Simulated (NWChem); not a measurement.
Molecule: C₂H₆SZn; SMILES C[S][Zn][CH3]

```xyz
10

Zn     0.0663    -0.6968     0.0040
C     -0.3610    -2.5894     0.0056
H      0.3727    -3.1588    -0.5867
H     -1.3564    -2.7701    -0.4306
H     -0.3609    -2.9980     1.0283
S      0.5847     1.4296     0.0019
C     -1.0769     2.1953    -0.0004
H     -1.6522     1.9446    -0.9033
H     -0.9243     3.2839     0.0100
H     -1.6628     1.9293     0.8911
```
Atoms are numbered in this order, from 1.

All runs: NWChem. Geometry: optimised at PBE0/def2-SVP. Not confirmed as a minimum by frequencies. GIAO values for the isolated, static molecule; σ is the absolute isotropic shielding, δ = σ(reference) − σ with the isolated reference molecule computed at the same levels (13C: tetramethylsilane, 1H: tetramethylsilane).

Question: Predict the results for BHandHLYP/pcSseg-1. Quantities: σ Zn1 (ppm); δ C2 (ppm); δ H3 (rotor mean) (ppm); σ S6 (ppm); δ C7 (ppm); δ H8 (rotor mean) (ppm).

Answer: 
| Quantity | Value |
|---|---|
| σ Zn1 (ppm) | 1590.3 |
| δ C2 (ppm) | -16.2 |
| δ H3 (rotor mean) (ppm) | -0.21 |
| σ S6 (ppm) | 713.0 |
| δ C7 (ppm) | 9.2 |
| δ H8 (rotor mean) (ppm) | 1.85 |
